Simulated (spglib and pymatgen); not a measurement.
**SmFeSi$_{2}$: one structure**

An unreduced description of a crystal follows.

```yaml
crystal:
  lattice:
    - [7.46493, 4.89410, 1.52867]
    - [4.62587, 2.44663, 6.04795]
    - [2.80871, -1.25478, -2.99837]
  atoms:
    - { symbol: Fe, position: [0.64760, 0.68553, 0.71155] }
    - { symbol: Fe, position: [0.14760, 0.40147, 0.97941] }
    - { symbol: Si, position: [0.64760, 0.39228, 0.64063] }
    - { symbol: Si, position: [0.14760, 0.69472, 0.05033] }
    - { symbol: Si, position: [0.14760, 0.29694, 0.42162] }
    - { symbol: Si, position: [0.64760, 0.79006, 0.26934] }
    - { symbol: Sm, position: [0.14760, 0.00075, 0.70241] }
    - { symbol: Sm, position: [0.64760, 0.08625, 0.98855] }
```

**Question.** What is the symmetry of this crystal? Give space group, standard cell and sites.

**Answer.** Monoclinic, point group 2/m, Pearson symbol mP8; the primitive cell holds 8 atoms. Sites, in one of the equivalent choices of origin:

Space group P2₁/m (No. 11); a = 4.2958 Å, b = 4.0026 Å, c = 7.9977 Å, α = γ = 90.00°, β = 103.83°

```csv
atom,site,symmetry,x,y,z
Sm,2e,m,0.6069,0.2500,0.2073
Fe,2e,m,0.1161,0.7500,0.3920
Si,2e,m,0.0452,0.7500,0.0988
Si,2e,m,0.3261,0.2500,0.5034
```

The structure is the DFT-relaxed one (GGA, GGA+U or r2SCAN) of Materials Project entry mp-1207071. (spglib and pymatgen; tolerance 0.01 Å.)
